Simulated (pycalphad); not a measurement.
CALPHAD calculation (pycalphad, COST 507 light-alloy database (1999)), 1 atm. The data set is of 1999 and partly superseded. Phase fractions are per mole of atoms. Diffusion is slow at the low end, where real alloys seldom reach equilibrium.

Give the equilibrium state of Ce-13.92Al (wt.%) at 397 °C.


```
T = 670.00 K, P = 101325 Pa, N = 1 mol of atoms
G = -72806 J/mol, H = -31633 J/mol, S = 61.45 J/(mol K)  (SER reference)
chemical potentials (J/mol): Ce -55505, Al -93405
phase             fraction      x(Ce)      x(Al)
AL_CEND             0.8260     0.5000     0.5000
AL_CEND3H           0.1740     0.7500     0.2500
```

Give the equilibrium state of Ce-13.92Al (wt.%) at 237 °C.

AL_CEND, fraction 0.826, with 16.1 Al wt.%; AL_CEND3L, fraction 0.174, with 6.0 Al wt.%.

Database names, with the compositions (at.%) that they take in these runs: AL_CEND: Ce 50 Al 50; AL_CEND3H: Ce 75 Al 25; AL_CEND3L: Ce 75 Al 25.
